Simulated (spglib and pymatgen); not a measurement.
**BaAl₅O₉: a form to analyse**

BaAl5O9: hexagonal, a = 5.7072 Å, b = 5.7072 Å, c = 13.4957 Å, α = 90.00°, β = 90.00°, γ = 120.00°.

Task: Give the spacings of the planes (0 3 -2) and (101) and the angle between them.

Result: d(0 3 -2) = 1.601 Å, d(101) = 4.641 Å, angle between normals 68.0°; both lie in the zone [3 -2 -3].

Task: Compute d for (1 3 -1) and (212) and their interplanar angle.

Result: d(1 3 -1) = 1.364 Å, d(212) = 1.800 Å, angle between normals 34.2°; both lie in the zone [7 -4 -5].

Task: Give the spacings of the planes (013) and (1 2 -2) and the angle between them.

Result: d(013) = 3.327 Å, d(1 2 -2) = 1.800 Å, angle between normals 65.4°; both lie in the zone [-8 3 -1].

Coordinates from mp-1193237 of the Materials Project (computed, not measured). Worked out with spglib and pymatgen to 0.01 Å.
